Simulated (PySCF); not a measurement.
Gas-phase reaction: 2 SnH2F2 ⇌ SnF3 + SnH3F + H

Method: PySCF energies plus ideal-gas RRHO corrections (1 bar). † marks an energy on the PBE0/def2-TZVP geometry and frequencies. MP2 freezes the core. Open shells (unrestricted): SnF3 (multiplicity 2), H (multiplicity 2); the rest are closed-shell singlets. Sn: scalar-relativistic def2 core potential, no spin-orbit coupling. SnH2F2, SnF3, SnH3F: computed as isolated molecules; such fragments, hydroxides, amides, oligomers or adducts are transient or little studied in the gas. MP2 isn't extrapolated to the basis-set limit; its ΔH°(298 K) is 298.4 kJ in def2-SVP and 310.7 kJ in def2-TZVPP. The harmonic model lacks anharmonicity and excited electronic states, which grow with temperature; levels with a mode under 35 cm⁻¹ are left out.

ΔH° and ΔS° at 298 K: BLYP/def2-TZVP† 286 kJ, 111 J/K; HF/def2-TZVP† 249 kJ, 111 J/K; MP2/def2-TZVPP† 311 kJ, 111 J/K.

Problem. With the heat capacities included, give log10 K (1 bar) at 600, 800, 1000, 1600, 2500 K from BLYP/def2-TZVP†, HF/def2-TZVP†, MP2/def2-TZVPP†.

Solution. 
```json
[
 {"T (K)": "600", "BLYP/def2-TZVP†": "-19.0", "HF/def2-TZVP†": "-15.8", "MP2/def2-TZVPP†": "-21.1"},
 {"T (K)": "800", "BLYP/def2-TZVP†": "-12.7", "HF/def2-TZVP†": "-10.3", "MP2/def2-TZVPP†": "-14.3"},
 {"T (K)": "1000", "BLYP/def2-TZVP†": "-8.9", "HF/def2-TZVP†": "-7.0", "MP2/def2-TZVPP†": "-10.2"},
 {"T (K)": "1600", "BLYP/def2-TZVP†": "-3.3", "HF/def2-TZVP†": "-2.0", "MP2/def2-TZVPP†": "-4.1"},
 {"T (K)": "2500", "BLYP/def2-TZVP†": "0.1", "HF/def2-TZVP†": "0.9", "MP2/def2-TZVPP†": "-0.4"}
]
```
